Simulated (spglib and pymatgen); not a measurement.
```yaml
crystal:
  lattice:
    - [5.20631, 0.00000, 0.00000]
    - [0.00000, 7.87545, 0.00000]
    - [-0.10385, 0.00000, 7.87010]
  atoms:
    - { symbol: Ca, position: [0.98700, 0.66530, 0.07910] }
    - { symbol: Ca, position: [0.01300, 0.16530, 0.92090] }
    - { symbol: La, position: [0.98670, 0.33970, 0.40470] }
    - { symbol: La, position: [0.01330, 0.83970, 0.59530] }
    - { symbol: Al, position: [0.54180, 0.85660, 0.89720] }
    - { symbol: Al, position: [0.45820, 0.35660, 0.10280] }
    - { symbol: Al, position: [0.53890, 0.14380, 0.61040] }
    - { symbol: Al, position: [0.46110, 0.64380, 0.38960] }
    - { symbol: Al, position: [0.50050, 0.50050, 0.74940] }
    - { symbol: Al, position: [0.49950, 0.00050, 0.25060] }
    - { symbol: O, position: [0.31620, 0.50450, 0.24330] }
    - { symbol: O, position: [0.68380, 0.00450, 0.75670] }
    - { symbol: O, position: [0.20540, 0.85500, 0.88380] }
    - { symbol: O, position: [0.79460, 0.35500, 0.11620] }
    - { symbol: O, position: [0.20240, 0.13720, 0.60190] }
    - { symbol: O, position: [0.79760, 0.63720, 0.39810] }
    - { symbol: O, position: [0.30990, 0.84080, 0.34680] }
    - { symbol: O, position: [0.69010, 0.34080, 0.65320] }
    - { symbol: O, position: [0.30310, 0.16430, 0.16510] }
    - { symbol: O, position: [0.69690, 0.66430, 0.83490] }
    - { symbol: O, position: [0.69070, 0.90520, 0.09390] }
    - { symbol: O, position: [0.30930, 0.40520, 0.90610] }
    - { symbol: O, position: [0.69500, 0.08700, 0.41690] }
    - { symbol: O, position: [0.30500, 0.58700, 0.58310] }
```

**Question.** Compute the reciprocal basis b1, b2, b3 (a_i·b_j = 2π δ_ij).

**Answer.** rows in 1/Å:
```
1.2068  0.0000  0.0159
0.0000  0.7978  0.0000
0.0000  0.0000  0.7984
```

Zone volume 0.7687 Å⁻³.

**Question.** Reduce the Γ-centred 6×4×4 Monkhorst–Pack mesh by symmetry and time reversal: how many points are left?

**Answer.** 42 of 96.

Coordinates from mp-1227186 of the Materials Project (computed, not measured). Worked out with spglib and pymatgen to 0.01 Å.
